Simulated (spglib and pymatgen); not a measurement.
Simulated powder pattern, Cu Kα, λ = 1.54184 Å (kinematic, ideal powder, no thermal factors, no anomalous dispersion; the 14 strongest lines at most, above 1 %, up to 2θ = 90°):

```csv
2θ (°),I/Imax (%)
21.95,17
32.64,19
38.50,100
39.69,65
44.75,3.0
51.35,34
56.48,23
60.48,2.6
68.40,6.3
69.65,18
70.44,24
79.06,10
81.33,24
82.51,12
```

Pick the candidate that matches the pattern.
A. NbAu2, P6/mmm (No. 191), a = b = 4.6765 Å, c = 2.7431 Å, α = β = 90.00°, γ = 120.00°
B. CsAu, Pm-3m (No. 221), a = b = c = 4.2828 Å, α = β = γ = 90.00°
C. NbAs, I4₁md (No. 109), a = b = 3.4665 Å, c = 11.8101 Å, α = β = γ = 90.00°
D. Nb3Si2, P4/mbm (No. 127), a = b = 6.7456 Å, c = 3.5214 Å, α = β = γ = 90.00°

A, NbAu2, P6/mmm (No. 191), a = b = 4.6765 Å, c = 2.7431 Å, α = β = 90.00°, γ = 120.00°

Other candidates: CsAu, DFT-relaxed, Materials Project mp-2667; NbAs, DFT-relaxed, Materials Project mp-2059; Nb3Si2, DFT-relaxed, Materials Project mp-1078996.

The structure is the DFT-relaxed one (GGA, GGA+U or r2SCAN) of Materials Project entry mp-1606. Worked out with spglib and pymatgen to 0.01 Å.
